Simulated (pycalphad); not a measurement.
Computed with pycalphad from the COST 507 light-alloy database (1999), at 1 atm. The database dates from 1999; later assessments differ in places, in temperatures and in the compounds included. Kinetics are ignored, which matters at the lower temperatures.

Molar enthalpy of Mg-3.353Cu-9.01Zn (wt.%) in equilibrium (SER reference):

| T (K) | H (kJ/mol) | phases |
|---|---|---|
| 1050 | 29.48 | LIQUID |
| 1010 | 28.10 | LIQUID |
| 970 | 26.71 | LIQUID |
| 930 | 25.32 | LIQUID |
| 910 | 24.62 | LIQUID |
| 890 | 23.94 | LIQUID |
| 850 | 18.83 | LIQUID + HCP_A3 |
| 810 | 15.94 | HCP_A3 + LIQUID |
| 770 | 13.97 | HCP_A3 + LIQUID |
| 730 | 12.36 | HCP_A3 + LIQUID |
| 710 | 10.29 | HCP_A3 + LAVES_C15 |
| 690 | 9.70 | HCP_A3 + LAVES_C15 |
| 650 | 8.51 | HCP_A3 + LAVES_C15 |
| 610 | 7.35 | HCP_A3 + LAVES_C15 |
| 570 | 6.20 | HCP_A3 + LAVES_C15 |
| 530 | 5.07 | HCP_A3 + LAVES_C15 |
| 490 | 3.95 | HCP_A3 + LAVES_C15 + LAVES_C36 |
| 450 | 2.84 | HCP_A3 + LAVES_C15 + LAVES_C36 |
| 410 | 1.76 | HCP_A3 + LAVES_C15 + LAVES_C36 |
| 370 | 0.70 | HCP_A3 + LAVES_C36 + LAVES_C15 |

Cooling from 890 K to 710 K, across the freezing range, releases 13.6 kJ/mol, or 518 J/g. The slope is 34 J/(mol K) in the liquid and 30 J/(mol K) just below the solidus, where it includes any heat of precipitation. Liquidus 882 K, solidus 710 K. Changes were sought between steps of 20 K, so a narrower field can be missed.

Database names, with the compositions (at.%) that they take in these runs: LAVES_C15: Zn 41-45 Mg 33 Cu 22-26; LAVES_C36: Zn 50 Mg 33 Cu 17. HCP_A3 is hcp.
